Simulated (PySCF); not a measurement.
Gas-phase reaction: SnF2 + I2 + C2F4 ⇌ SnI2 + 2 CF3

Energies from PySCF, thermal terms from the rigid-rotor harmonic-oscillator model, ideal gas at 1 bar. † marks an energy on the PBE0/def2-TZVP geometry and frequencies. CCSD(T) freezes the core. Open shells (unrestricted): CF3 (multiplicity 2); the rest are closed-shell singlets. I, Sn: scalar-relativistic def2 core potential, no spin-orbit coupling. CCSD(T) isn't extrapolated to the basis-set limit.

```csv
level,"ΔH°(298 K), kJ"
CCSD(T)/def2-SVP†,111
HF/def2-TZVP†,___
PBE/def2-TZVP†,___
PBE0/def2-SVP†,82
ωB97M-V/def2-TZVP†,190
ωB97X-V/def2-TZVP†,___
```

Question: Some entries are withheld; supply them.

Answer: 
- HF/def2-TZVP†, ΔH°(298 K), kJ: 30
- PBE/def2-TZVP†, ΔH°(298 K), kJ: 172
- ωB97X-V/def2-TZVP†, ΔH°(298 K), kJ: 177
